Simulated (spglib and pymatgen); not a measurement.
# YFe₅: one structure

Space group P6/mmm (No. 191); a = 5.1419 Å, b = 5.1419 Å, c = 3.9168 Å, α = 90.00°, β = 90.00°, γ = 120.00°

```
atom  site  symmetry       x       y       z
----  ----  --------  ------  ------  ------
Y       1a     6/mmm  0.0000  0.0000  0.0000
Fe      2c      -6m2  0.3333  0.6667  0.0000
Fe      3g       mmm  0.5000  0.5000  0.5000
```

Task: Which lines does a powder of this crystal give with Cu Kα1 radiation (λ = 1.54056 Å)?

Result: Simulated powder pattern, Cu Kα1, λ = 1.54056 Å (kinematic, ideal powder, no thermal factors, no anomalous dispersion; the 30 strongest lines at most, above 1 %, up to 2θ = 90°):

| 2θ (°) | I/Imax (%) | hkl |
|---|---|---|
| 19.92 | 4.6 | (1 0 -1 0) |
| 22.68 | 1.1 | (0001) |
| 30.37 | 28 | (1 0 -1 1) |
| 34.87 | 27 | (1 1 -2 0) |
| 40.48 | 34 | (2 0 -2 0) |
| 42.00 | 100 | (1 1 -2 1) |
| 46.32 | 26 | (0002) |
| 46.90 | 21 | (2 0 -2 1) |
| 59.27 | 11 | (1 1 -2 2) |
| 59.75 | 8.0 | (2 1 -3 1) |
| 62.52 | 4.6 | (3 0 -3 0) |
| 63.18 | 17 | (2 0 -2 2) |
| 67.42 | 22 | (3 0 -3 1) |
| 73.63 | 17 | (2 2 -4 0) |
| 75.88 | 2.0 | (1 0 -1 3) |
| 81.26 | 4.2 | (3 0 -3 2) |
| 81.68 | 3.3 | (3 1 -4 1) |
| 82.86 | 12 | (1 1 -2 3) |
| 86.30 | 2.6 | (2 0 -2 3) |
| 87.56 | 3.3 | (4 0 -4 0) |

Coordinates from mp-11385 of the Materials Project (computed, not measured). (spglib and pymatgen; tolerance 0.01 Å.)
